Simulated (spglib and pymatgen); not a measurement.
## LaCoC₂: a form to analyse

LaCoC2: monoclinic, a = 5.4577 Å, b = 5.4613 Å, c = 7.4082 Å, α = 90.00°, β = 102.40°, γ = 90.00°.

Problem. Give the spacings of the planes (130) and (3 -2 3) and the angle between them.

Solution. d(130) = 1.723 Å, d(3 -2 3) = 1.176 Å, angle between normals 99.2°; both lie in the zone [9 -3 -11].

Problem. Compute d for (-2 3 1) and (203) and their interplanar angle.

Solution. d(-2 3 1) = 1.509 Å, d(203) = 1.623 Å, angle between normals 105.0°; both lie in the zone [9 8 -6].

Problem. Give the spacings of the planes (1 1 -1) and (103) and the angle between them.

Solution. d(1 1 -1) = 3.611 Å, d(103) = 2.039 Å, angle between normals 94.6°; both lie in the zone [3 -4 -1].

Structure: Materials Project mp-1078624, relaxed with DFT. Analysis: spglib and pymatgen, 0.01 Å.
